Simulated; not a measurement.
This triplet lies 0.19 eV below the relaxed singlet at the level frozen-core CCSD(T)/cc-pVTZ // B3LYP-D3(BJ)/def2-TZVP.

A geometry relaxed with B3LYP-D3(BJ)/def2-TZVP, charge 0, multiplicity 3:

```xyz
6

H     -1.0935    -0.2493     0.8375
C     -0.4262     0.0384     0.0191
C      0.9644    -0.2594     0.3477
H     -0.7654    -0.5020    -0.8764
H      1.9089    -0.1377    -0.1628
H     -0.5882     1.1101    -0.1652
```

Problem. Write the SMILES of this molecule.

Solution. `[CH]C`
